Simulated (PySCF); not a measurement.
Ligand exchange on a metal centre used in film growth or etching (Zr OCH3-SH). Gas-phase values, no solvent. One relaxed conformer stands for each flexible species; it need not be the lowest.

Level of theory: TPSSh-D3(BJ)/def2-TZVP // PBE-D3(BJ)/def2-SVP run with PySCF 2.14.0. 

| species | coordination number | HOMO (eV) | HOMO–LUMO gap (eV) |
|---|---|---|---|
| 0 of 4 OCH3 replaced by SH | 4 | -6.71 | 6.63 |
| 1 of 4 OCH3 replaced by SH | 4 | -6.18 | 5.34 |
| 3 of 4 OCH3 replaced by SH | … | … | 4.58 |

Some entries are withheld; supply them.


- 3 of 4 OCH3 replaced by SH, coordination number: 4
- 3 of 4 OCH3 replaced by SH, HOMO (eV): -6.83
